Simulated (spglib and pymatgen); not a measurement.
Space group Pm-3m (No. 221); a = 3.9589 Å, b = 3.9589 Å, c = 3.9589 Å, α = 90.00°, β = 90.00°, γ = 90.00°

```
atom  site  symmetry       x       y       z
----  ----  --------  ------  ------  ------
La      1a      m-3m  0.0000  0.0000  0.0000
Ti      1b      m-3m  0.5000  0.5000  0.5000
O       3c    4/mm.m  0.0000  0.5000  0.5000
```

The cell is strained by +3 % along [111]; perpendicular directions and fractional coordinates are kept.

**Question.** What space group results, and how do the sites split?

**Answer.** Trigonal, point group -3m (order 12, from 48), Pearson symbol hR5. Sites in one of the equivalent settings:

Space group R-3m, hexagonal axes (No. 166); a = b = 5.5988 Å, c = 7.0628 Å, α = β = 90.00°, γ = 120.00°

```
atom  site  symmetry       x       y       z
----  ----  --------  ------  ------  ------
La      3a       -3m  0.0000  0.0000  0.0000
Ti      3b       -3m  0.0000  0.0000  0.5000
O       9e      .2/m  0.0000  0.5000  0.0000
```

Structure: Materials Project mp-8020, relaxed with DFT. Analysis: spglib and pymatgen, 0.01 Å.
